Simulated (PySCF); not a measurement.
Gas-phase reaction: (H2SiO)3 + 3 O2 → 3 SiO(OH)2

Energies from PySCF (xtb for GFN2), thermal terms from the rigid-rotor harmonic-oscillator model, ideal gas at 1 bar. † marks an energy on the PBE0/def2-TZVP geometry and frequencies; other levels use their own. CCSD(T) freezes the core. Open shells (unrestricted): O2 (multiplicity 3); the rest are closed-shell singlets. GFN2 has no spin-polarisation term. B3LYP is the form with VWN-RPA correlation. (H2SiO)3, SiO(OH)2: computed as isolated molecules; such fragments, hydroxides, amides, oligomers or adducts are transient or little studied in the gas. CCSD(T) isn't extrapolated to the basis-set limit. The harmonic model lacks anharmonicity and excited electronic states, which grow with temperature; levels with a mode under 35 cm⁻¹ are left out. Internal rotation in SiO(OH)2 is treated as a harmonic vibration of one conformer, which makes the entropy rough. Soft modes under 120 cm⁻¹ make the harmonic entropy rough for (H2SiO)3.

| level | ΔE electronic, kJ | ΔH°(298 K), kJ | ΔS°(298 K), J/K | ΔG°(600 K), kJ |
|---|---|---|---|---|
| B3LYP/def2-TZVP† | -1150 | -1103 | -91 | -1050 |
| BLYP/def2-TZVP† | -1144 | -1097 | -91 | -1043 |
| CCSD(T)/def2-SVP† | -1001 | -954 | -91 | -901 |
| GFN2-xTB | -2013 | -1965 | -89 | -1912 |
| PBE/def2-SVP | -977 | -934 | -92 | -880 |
| PBE/def2-TZVP† | -1137 | -1090 | -91 | -1037 |
| r2SCAN/def2-TZVP† | -1131 | -1084 | -91 | -1031 |
ΔH° is lowest at GFN2-xTB and highest at PBE/def2-SVP. No reference value is set beside these.
